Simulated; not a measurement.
Space group I4₁/amd, origin choice 1 (No. 141); a = 4.0185 Å, b = 4.0185 Å, c = 10.6469 Å, α = 90.00°, β = 90.00°, γ = 90.00°

```json
[
 {"atom": "Hf", "site": "4b", "symmetry": "-4m2", "x": "0.0000", "y": "0.0000", "z": "0.5000"},
 {"atom": "O", "site": "8e", "symmetry": "2mm.", "x": "0.0000", "y": "0.0000", "z": "0.2983"}
]
```

Q: Generate every atomic position in the conventional cell.

A: 12 atoms, in fractional coordinates:

```tsv
atom	x	y	z
Hf	0.0000	0.0000	0.5000
Hf	0.0000	0.5000	0.7500
Hf	0.5000	0.0000	0.2500
Hf	0.5000	0.5000	0.0000
O	0.0000	0.0000	0.2983
O	0.0000	0.0000	0.7017
O	0.0000	0.5000	0.5483
O	0.0000	0.5000	0.9517
O	0.5000	0.0000	0.0483
O	0.5000	0.0000	0.4517
O	0.5000	0.5000	0.2017
O	0.5000	0.5000	0.7983
```

The structure was relaxed: PBE, not spin-polarised, no dispersion term. The cell is a decorated prototype, which may or may not be a known phase. Analysis: spglib and pymatgen, 0.01 Å.
